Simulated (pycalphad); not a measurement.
Source of the numbers: pycalphad with the COST 507 light-alloy database (1999); pressure 1 atm. These are 1990s assessments: newer ones move some temperatures and phases.

# Al-6.3Ce (at.%): equilibrium cooling sequence

```json
[
 {"T (°C)": "886.5", "phases above": "liquid", "phases below": "AL11_CEND3L + liquid"},
 {"T (°C)": "623.9", "phases above": "AL11_CEND3L + liquid", "phases below": "AL11_CEND3L + fcc"}
]
```

Changes were sought between steps of 50 K, so a narrower field can be missed.

Database names, with the compositions (at.%) that they take in these runs: AL11_CEND3L: Al 79 Ce 21.
